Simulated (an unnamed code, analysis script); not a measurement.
## FePt (Tetraferroplatinum): where the moment collapses: cost of one run

unnamed code; unnamed-code DFT, collinear, cell scaled evenly; PBE, norm-conserving. The cell holds 2 atoms.

input.yaml reads:

```yaml
crystal:
  lattice:
    - [2.7235, 0.0, 0.0]
    - [0.0, 2.7235, 0.0]
    - [0.0, 0.0, 3.72]
  atoms:
    - { symbol: Fe, position: [0.0, 0.0, 0.0], spin: 2.8 }
    - { symbol: Pt, position: [0.5, 0.5, 0.5] }
magnetization:
  spin_polarized: true
kpoints:
  mp_grid: { grid: [16, 16, 12] }
hamiltonian:
  xc: pbe
  pseudopotentials: { kind: nc }
scf:
  occupations: { method: fermi_dirac, width: 0.05 }
  max_iter: 120
  convergence: { dr2_threshold: 1.0e-08 }
basis:
  ecutwfc: 1224.512381
output:
  stress: true
```

Launch:

```sh
dft run input.yaml --threads 1 --pin off --max-ram 2560MiB --backend cpu --events-out ev --progress --plain --runs-dir out
```

For reference, a run of the same kind (2 atoms, 315 k-points, 23 bands, 1,891 plane waves and two spins; 18 SCF cycles) took 95 s and 0.86 GiB on the same hardware.

What time and memory should one allow on 1 thread of Arm Neoverse V2, shared host?

A cutoff of 1225 eV is a sphere of radius 17.9 Å⁻¹, so a cell of 28 Å³ holds about V·G³/6π² = 2,685 plane waves. Symmetry cuts the 16×16×12 mesh from 3072 to 315 points. The run has 315 k-points, 23 bands, 2,701 plane waves and two spins. Taking the work of a cycle as k-points × spins × bands × plane waves, that is 1.4 times the reference, or 2.3 min at the reference's 18 cycles. The run needed 12 SCF cycles, which makes it about 91 s. One copy of the wavefunctions takes 0.58 GiB at 16 bytes a coefficient, against 0.41 GiB in the reference; grids, projectors and work arrays come on top. Measured: about 1.8 min, with a peak of 1.1 GiB. The estimate holds within 25 %.

[Logs and program files are shortened in this print: banners, set-up blocks, solver, clock and traceback lines can be left out without a mark of their own.]

[Logs are printed without paths, hosts, clocks, repeated set-up lines and the standing remarks that a program may print on its own settings, such as how far it seeks lower states.]

[Hosts, paths, dates, database ids (printed as entryN), source tags and the programs' standing remarks are cut or masked in the printed files.]

[Where the input sets lower_state_search to off, the program did not look for lower states, so one may exist.]
